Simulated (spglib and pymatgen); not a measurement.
# Hf$_{2}$Ni$_{2}$Sn: a form to analyse

```yaml
crystal:
  lattice:
    - [7.06215, 0.00000, 0.00000]
    - [0.00000, 7.06215, 0.00000]
    - [0.00000, 0.00000, 3.38980]
  atoms:
    - { symbol: Hf, position: [0.66709, 0.16709, 0.50000] }
    - { symbol: Hf, position: [0.33291, 0.83291, 0.50000] }
    - { symbol: Hf, position: [0.83291, 0.66709, 0.50000] }
    - { symbol: Hf, position: [0.16709, 0.33291, 0.50000] }
    - { symbol: Ni, position: [0.62540, 0.87460, 0.00000] }
    - { symbol: Ni, position: [0.37460, 0.12540, 0.00000] }
    - { symbol: Ni, position: [0.12540, 0.62540, 0.00000] }
    - { symbol: Ni, position: [0.87460, 0.37460, 0.00000] }
    - { symbol: Sn, position: [0.50000, 0.50000, 0.00000] }
    - { symbol: Sn, position: [0.00000, 0.00000, 0.00000] }
```

Task: Give the reciprocal lattice vectors (with 2π) and the volume of the Brillouin zone.

Result: rows in 1/Å:
```
0.8897  0.0000  0.0000
0.0000  0.8897  0.0000
0.0000  0.0000  1.8536
```

Zone volume 1.467 Å⁻³.

Task: Reduce the Γ-centred 4×4×8 Monkhorst–Pack mesh by symmetry and time reversal: how many points are left?

Result: 30 of 128.

The structure is the DFT-relaxed one (GGA, GGA+U or r2SCAN) of Materials Project entry mp-646507. Analysis: spglib and pymatgen, 0.01 Å.
